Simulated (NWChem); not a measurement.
Isomers of C3H6OSi, each optimised at B3LYP/6-31G* with NWChem, gas phase unless a solvent is named. Flexible species stand in one conformer each, which need not be the lowest. Pople sets run with spherical d functions.

A: O1[Si@H](C=C1)C
B: C1=C[SiH2]CO1
C: C#CC[SiH2]O

Task: Rank them by SMD solvation free energy in water, B3LYP/6-31G* (kcal/mol), lowest first.

Result: C (-3.4), A (-0.7), B (0.4)
